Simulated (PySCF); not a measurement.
Gas-phase reaction: 4 SbBr₃ = Sb₄ + 6 Br₂

Method: PySCF energies plus ideal-gas RRHO corrections (1 bar). † marks an energy on the PBE0/def2-TZVP geometry and frequencies; other levels use their own. CCSD(T) freezes the core. All species are closed-shell singlets. B3LYP is the form with VWN-RPA correlation. Sb: scalar-relativistic def2 core potential, no spin-orbit coupling. Br: all electrons, no relativistic terms. CCSD(T) isn't extrapolated to the basis-set limit; its ΔH°(298 K) is 1096.9 kJ in def2-SVP and 1109.8 kJ in def2-TZVPP. The harmonic model lacks anharmonicity and excited electronic states, which grow with temperature; levels with a mode under 35 cm⁻¹ are left out. Soft modes under 120 cm⁻¹ make the harmonic entropy rough for SbBr₃.

| level | ΔE electronic, kJ | ΔH°(298 K), kJ | ΔS°(298 K), J/K | ΔG°(1400 K), kJ |
|---|---|---|---|---|
| B3LYP/def2-TZVP† | 1163 | 1156 | 330 | 720 |
| CCSD(T)/def2-SVP† | 1104 | 1097 | 330 | 661 |
| CCSD(T)/def2-TZVPP† | 1117 | 1110 | 330 | 674 |
| HF/def2-TZVP† | 1248 | 1240 | 330 | 805 |
| M06-2X/def2-TZVP† | 1264 | 1257 | 330 | 821 |
| PBE0/def2-QZVP† | 1165 | 1158 | 330 | 722 |
| PBE0/def2-SVP† | 1154 | 1146 | 330 | 711 |
| PBE0/def2-TZVP | 1166 | 1158 | 330 | 723 |
| r2SCAN/def2-TZVP† | 1237 | 1230 | 330 | 794 |
ΔH° is lowest at CCSD(T)/def2-SVP† and highest at M06-2X/def2-TZVP†. No reference value is set beside these.
